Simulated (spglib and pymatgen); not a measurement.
## Rb3GaO3: a form to analyse

An unreduced description of a crystal follows.

```
CELL_PARAMETERS angstrom
     -3.48958    -8.27926     0.52589
     -2.76143     6.14296     1.10975
    -10.70228     7.38542    -2.93982
ATOMIC_POSITIONS crystal
  Ga 0.37008 0.32371 0.21066
  Ga 0.40258 0.01565 0.88094
  O  0.14532 0.23473 0.14277
  O  0.50041 0.21492 0.19787
  O  0.53695 0.38914 0.62903
  O  0.23571 0.95022 0.46257
  O  0.62734 0.10463 0.94883
  O  0.27225 0.12444 0.89373
  Rb 0.66878 0.20963 0.41705
  Rb 0.69240 0.97575 0.23973
  Rb 0.08026 0.36361 0.85187
  Rb 0.64832 0.93167 0.78381
  Rb 0.12434 0.40769 0.30779
  Rb 0.10388 0.12973 0.67455
```

What is the symmetry of this crystal? Give space group, standard cell and sites.

Monoclinic, point group 2/m, Pearson symbol mS28; the primitive cell holds 14 atoms. Sites, in one of the equivalent choices of origin:

Space group C2/m (No. 12); a = 7.4135 Å, b = 11.4635 Å, c = 6.8055 Å, α = γ = 90.00°, β = 103.65°

```json
[
 {"atom": "Rb", "site": "4i", "symmetry": "m", "x": "0.1288", "y": "0.5000", "z": "0.3463"},
 {"atom": "Rb", "site": "4h", "symmetry": "2", "x": "0.5000", "y": "0.3061", "z": "0.5000"},
 {"atom": "Rb", "site": "4g", "symmetry": "2", "x": "0.0000", "y": "0.2620", "z": "0.0000"},
 {"atom": "Ga", "site": "4i", "symmetry": "m", "x": "0.1649", "y": "0.0000", "z": "0.1486"},
 {"atom": "O", "site": "4i", "symmetry": "m", "x": "0.0970", "y": "0.0000", "z": "0.8560"},
 {"atom": "O", "site": "8j", "symmetry": "1", "x": "0.2844", "y": "0.1323", "z": "0.2661"}
]
```

Coordinates from mp-13744 of the Materials Project (computed, not measured). (spglib and pymatgen; tolerance 0.01 Å.)
